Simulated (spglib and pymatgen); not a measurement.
# CeIr3: a form to analyse

Space group P6₃/mmc (No. 194); a = b = 5.3008 Å, c = 17.6111 Å, α = β = 90.00°, γ = 120.00°

| atom | site | symmetry | x | y | z |
|---|---|---|---|---|---|
| Ce | 4f | 3m. | 0.6667 | 0.3333 | 0.0427 |
| Ce | 2d | -6m2 | 0.6667 | 0.3333 | 0.2500 |
| Ir | 12k | .m. | 0.1676 | 0.3353 | 0.1263 |
| Ir | 2c | -6m2 | 0.3333 | 0.6667 | 0.2500 |
| Ir | 2b | -6m2 | 0.0000 | 0.0000 | 0.2500 |
| Ir | 2a | -3m. | 0.0000 | 0.0000 | 0.0000 |

### Question
Which lines does a powder of this crystal give with neutron radiation (λ = 1.5401 Å)?

### Answer
Simulated powder pattern, neutron, λ = 1.5401 Å (kinematic, ideal powder, no thermal factors, coherent scattering alone; the 30 strongest lines at most, above 1 %, up to 2θ = 90°):

```json
[
 {"2θ (°)": "19.31", "I/Imax (%)": "18", "hkl": "(1 0 -1 0)"},
 {"2θ (°)": "19.97", "I/Imax (%)": "24", "hkl": "(1 0 -1 1)"},
 {"2θ (°)": "31.99", "I/Imax (%)": "11", "hkl": "(1 0 -1 5)"},
 {"2θ (°)": "33.78", "I/Imax (%)": "11", "hkl": "(1 1 -2 0)"},
 {"2θ (°)": "39.55", "I/Imax (%)": "34", "hkl": "(2 0 -2 1)"},
 {"2θ (°)": "39.65", "I/Imax (%)": "100", "hkl": "(1 1 -2 4)"},
 {"2θ (°)": "40.86", "I/Imax (%)": "16", "hkl": "(1 0 -1 7)"},
 {"2θ (°)": "40.95", "I/Imax (%)": "36", "hkl": "(0008)"},
 {"2θ (°)": "42.23", "I/Imax (%)": "55", "hkl": "(2 0 -2 3)"},
 {"2θ (°)": "44.46", "I/Imax (%)": "39", "hkl": "(2 0 -2 4)"},
 {"2θ (°)": "45.65", "I/Imax (%)": "14", "hkl": "(1 0 -1 8)"},
 {"2θ (°)": "47.21", "I/Imax (%)": "26", "hkl": "(2 0 -2 5)"},
 {"2θ (°)": "54.02", "I/Imax (%)": "8.5", "hkl": "(2 0 -2 7)"},
 {"2θ (°)": "62.28", "I/Imax (%)": "22", "hkl": "(2 0 -2 9)"},
 {"2θ (°)": "64.38", "I/Imax (%)": "45", "hkl": "(3 0 -3 4)"},
 {"2θ (°)": "65.25", "I/Imax (%)": "14", "hkl": "(2 1 -3 7)"},
 {"2θ (°)": "68.82", "I/Imax (%)": "16", "hkl": "(2 1 -3 8)"},
 {"2θ (°)": "71.05", "I/Imax (%)": "61", "hkl": "(2 2 -4 0)"},
 {"2θ (°)": "71.81", "I/Imax (%)": "18", "hkl": "(2 0 -2 11)"},
 {"2θ (°)": "73.71", "I/Imax (%)": "22", "hkl": "(1 1 -2 12)"},
 {"2θ (°)": "77.04", "I/Imax (%)": "23", "hkl": "(2 0 -2 12)"},
 {"2θ (°)": "82.61", "I/Imax (%)": "22", "hkl": "(2 0 -2 13)"},
 {"2θ (°)": "84.51", "I/Imax (%)": "11", "hkl": "(4 0 -4 1)"},
 {"2θ (°)": "85.35", "I/Imax (%)": "11", "hkl": "(3 1 -4 7)"},
 {"2θ (°)": "85.41", "I/Imax (%)": "74", "hkl": "(2 2 -4 8)"},
 {"2θ (°)": "86.26", "I/Imax (%)": "20", "hkl": "(4 0 -4 3)"},
 {"2θ (°)": "87.80", "I/Imax (%)": "15", "hkl": "(4 0 -4 4)"},
 {"2θ (°)": "88.64", "I/Imax (%)": "11", "hkl": "(3 1 -4 8)"},
 {"2θ (°)": "88.79", "I/Imax (%)": "12", "hkl": "(0 0 0 16)"},
 {"2θ (°)": "89.77", "I/Imax (%)": "11", "hkl": "(4 0 -4 5)"}
]
```

Structure: Materials Project mp-1191930, relaxed with DFT. Analysis: spglib and pymatgen, 0.01 Å.
